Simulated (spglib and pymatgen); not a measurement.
```cif
data_Li4O32Sc4W8
_chemical_formula_sum 'Li4 Sc4 W8 O32'
_space_group_name_H-M_alt 'C2/c'
_space_group_IT_number 15
_space_group_name_Hall '-C 2yc'
_cell_length_a 9.66613
_cell_length_b 11.60833
_cell_length_c 5.07471
_cell_angle_alpha 90.000
_cell_angle_beta 91.302
_cell_angle_gamma 90.000
loop_
_atom_site_label
_atom_site_type_symbol
_atom_site_symmetry_multiplicity
_atom_site_Wyckoff_symbol
_atom_site_fract_x
_atom_site_fract_y
_atom_site_fract_z
_atom_site_occupancy
Li1 Li 4 e 0.00000 0.33288 0.25000 1
Sc1 Sc 4 e 0.00000 0.16816 0.75000 1
W1 W 8 f 0.25321 0.08624 0.24735 1
O1 O 8 f 0.12157 0.18277 0.09670 1
O2 O 8 f 0.14065 0.05677 0.56492 1
O3 O 8 f 0.12295 0.68992 0.11320 1
O4 O 8 f 0.14717 0.44874 0.06456 1
```

Problem. With the formal charges Li +1, Sc +3, W +6, O -2, give the electrostatic site potentials and the Ewald energy per formula unit.

Solution. Ewald energy -620.97 eV per LiSc(WO4)2 (-59915 kJ/mol). Potentials: Li (4e) -20.39 V, Sc (4e) -35.17 V, W (8f) -58.24 V, O (8f at 0.122, 0.183, 0.097) 24.32 V, O (8f at 0.141, 0.057, 0.565) 29.02 V, O (8f at 0.123, 0.690, 0.113) 23.65 V, O (8f at 0.147, 0.449, 0.065) 27.29 V (zero of potential: the cell average). This is the point-charge term alone, without repulsion, polarisation or covalency.

Coordinates from mp-1211126 of the Materials Project (computed, not measured). By spglib and pymatgen, symprec 0.01 Å.
